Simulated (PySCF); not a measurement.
Gas-phase reaction: 2 GeF₃ + 2 ClF → 2 GeF₄ + Cl₂

Computed with PySCF (xtb for GFN2) and rigid-rotor harmonic-oscillator thermochemistry at 1 bar. † marks an energy on the PBE0/def2-TZVP geometry and frequencies; other levels use their own. CCSD(T) freezes the core. Open shells (unrestricted): GeF₃ (multiplicity 2); the rest are closed-shell singlets. GFN2 has no spin-polarisation term. Ge: all electrons, no relativistic terms. GeF₃: computed as isolated molecules; such fragments, hydroxides, amides, oligomers or adducts are transient or little studied in the gas. CCSD(T) isn't extrapolated to the basis-set limit; its ΔH°(298 K) is -817.5 kJ in def2-SVP and -823.4 kJ in def2-TZVPP. The harmonic model lacks anharmonicity and excited electronic states, which grow with temperature; levels with a mode under 35 cm⁻¹ are left out.

| level | ΔE electronic, kJ | ΔH°(298 K), kJ | ΔS°(298 K), J/K | ΔG°(1000 K), kJ |
|---|---|---|---|---|
| CCSD(T)/def2-SVP† | -825 | -818 | -206 | -615 |
| CCSD(T)/def2-TZVPP† | -831 | -823 | -206 | -621 |
| GFN2-xTB | -467 | -458 | -224 | -236 |
| HF/def2-TZVP† | -795 | -787 | -206 | -585 |
| PBE/def2-SVP | -740 | -732 | -205 | -530 |
ΔH° is lowest at CCSD(T)/def2-TZVPP† and highest at GFN2-xTB. No reference value is set beside these.
